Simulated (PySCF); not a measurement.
Gas-phase reaction: 2 BCl3 + 3 BCl3.NH3 = B3N3Cl3H3 + 6 Cl2 + 2 BH3

Computed with PySCF (xtb for GFN2) and rigid-rotor harmonic-oscillator thermochemistry at 1 bar. † marks an energy on the PBE0/def2-TZVP geometry and frequencies; other levels use their own. MP2 freezes the core. 6-31G* has spherical d functions here. All species are closed-shell singlets. B3LYP is the form with VWN-RPA correlation. Adducts (BCl3.NH3) have no counterpoise correction, and HF, PBE, BLYP, B3LYP and PBE0 lack dispersion. BCl3.NH3: computed as isolated molecules; such fragments, hydroxides, amides, oligomers or adducts are transient or little studied in the gas. MP2 isn't extrapolated to the basis-set limit; its ΔH°(298 K) is 1980.0 kJ in def2-SVP and 1811.3 kJ in def2-TZVPP. The harmonic model lacks anharmonicity and excited electronic states, which grow with temperature; levels with a mode under 35 cm⁻¹ are left out. Internal rotation in BCl3.NH3 is treated as a harmonic vibration of one conformer, which makes the entropy rough. Soft modes under 120 cm⁻¹ make the harmonic entropy rough for B3N3Cl3H3.

```json
[
 {"level": "B3LYP/6-31G*", "ΔE electronic, kJ": "1699", "ΔH°(298 K), kJ": "1632", "ΔS°(298 K), J/K": "529", "ΔG°(800 K), kJ": "1212"},
 {"level": "BLYP/def2-TZVP†", "ΔE electronic, kJ": "1499", "ΔH°(298 K), kJ": "1433", "ΔS°(298 K), J/K": "523", "ΔG°(800 K), kJ": "1018"},
 {"level": "GFN2-xTB", "ΔE electronic, kJ": "810", "ΔH°(298 K), kJ": "770", "ΔS°(298 K), J/K": "475", "ΔG°(800 K), kJ": "400"},
 {"level": "HF/6-31G*", "ΔE electronic, kJ": "1748", "ΔH°(298 K), kJ": "1672", "ΔS°(298 K), J/K": "536", "ΔG°(800 K), kJ": "1246"},
 {"level": "M06-2X/def2-TZVP†", "ΔE electronic, kJ": "1709", "ΔH°(298 K), kJ": "1642", "ΔS°(298 K), J/K": "523", "ΔG°(800 K), kJ": "1228"},
 {"level": "MP2/def2-SVP†", "ΔE electronic, kJ": "2047", "ΔH°(298 K), kJ": "1980", "ΔS°(298 K), J/K": "523", "ΔG°(800 K), kJ": "1565"},
 {"level": "PBE/def2-SVP", "ΔE electronic, kJ": "1865", "ΔH°(298 K), kJ": "1802", "ΔS°(298 K), J/K": "517", "ΔG°(800 K), kJ": "1393"},
 {"level": "PBE/def2-TZVP†", "ΔE electronic, kJ": "1669", "ΔH°(298 K), kJ": "1603", "ΔS°(298 K), J/K": "523", "ΔG°(800 K), kJ": "1188"},
 {"level": "PBE0/def2-SVP†", "ΔE electronic, kJ": "1951", "ΔH°(298 K), kJ": "1884", "ΔS°(298 K), J/K": "523", "ΔG°(800 K), kJ": "1470"},
 {"level": "LDA/def2-TZVP†", "ΔE electronic, kJ": "1856", "ΔH°(298 K), kJ": "1790", "ΔS°(298 K), J/K": "523", "ΔG°(800 K), kJ": "1375"},
 {"level": "ωB97X-V/def2-TZVP†", "ΔE electronic, kJ": "1735", "ΔH°(298 K), kJ": "1669", "ΔS°(298 K), J/K": "523", "ΔG°(800 K), kJ": "1254"}
]
```
ΔH° is lowest at GFN2-xTB and highest at MP2/def2-SVP†. No reference value is set beside these.
